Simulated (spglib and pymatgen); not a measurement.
Space group Pnma (No. 62); a = 7.7349 Å, b = 6.4003 Å, c = 7.2897 Å, α = 90.00°, β = 90.00°, γ = 90.00°

| atom | site | symmetry | x | y | z |
|---|---|---|---|---|---|
| Sn | 4c | .m. | 0.1277 | 0.2500 | 0.7541 |
| P | 4c | .m. | 0.3719 | 0.2500 | 0.3735 |
| O | 4c | .m. | 0.0388 | 0.2500 | 0.0128 |
| O | 8d | 1 | 0.3690 | 0.0609 | 0.2461 |
| O | 4c | .m. | 0.2116 | 0.2500 | 0.4954 |
| F | 4c | .m. | 0.1205 | 0.7500 | 0.3469 |

Problem. How many optical modes are there at Γ, of which symmetry, and which show in IR and Raman spectra?

Solution. Point group mmm, 28 atoms in the primitive cell, 84 modes. Γ = 13Ag + 8B1g + 13B2g + 8B3g + 8Au + 13B1u + 8B2u + 13B3u. Acoustic: B1u + B2u + B3u. IR active: 12B1u + 7B2u + 12B3u. Raman active: 13Ag + 8B1g + 13B2g + 8B3g. Silent: 8Au. (Labels as in phonopy's character tables, standard setting.)

Structure: Materials Project mp-1007694, relaxed with DFT. (spglib and pymatgen; tolerance 0.01 Å.)
